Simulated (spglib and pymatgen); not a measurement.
Space group P2₁/m (No. 11); a = 4.9241 Å, b = 9.3214 Å, c = 5.3102 Å, α = γ = 90.00°, β = 102.41°

| atom | site | symmetry | x | y | z |
|---|---|---|---|---|---|
| Tm | 2e | m | 0.0008 | 0.7500 | 0.3473 |
| P | 2e | m | 0.7242 | 0.2500 | 0.1086 |
| P | 4f | 1 | 0.3848 | 0.0928 | 0.0443 |
| P | 4f | 1 | 0.2857 | 0.0284 | 0.4037 |

Problem. List all atoms of the conventional cell.

Solution. 12 atoms, in fractional coordinates:

| atom | x | y | z |
|---|---|---|---|
| Tm | 0.0008 | 0.7500 | 0.3473 |
| Tm | 0.9992 | 0.2500 | 0.6527 |
| P | 0.2758 | 0.7500 | 0.8914 |
| P | 0.7242 | 0.2500 | 0.1086 |
| P | 0.3848 | 0.0928 | 0.0443 |
| P | 0.3848 | 0.4072 | 0.0443 |
| P | 0.6152 | 0.5928 | 0.9557 |
| P | 0.6152 | 0.9072 | 0.9557 |
| P | 0.2857 | 0.0284 | 0.4037 |
| P | 0.2857 | 0.4716 | 0.4037 |
| P | 0.7143 | 0.5284 | 0.5963 |
| P | 0.7143 | 0.9716 | 0.5963 |

The structure is the DFT-relaxed one (GGA, GGA+U or r2SCAN) of Materials Project entry mp-9852. Worked out with spglib and pymatgen to 0.01 Å.
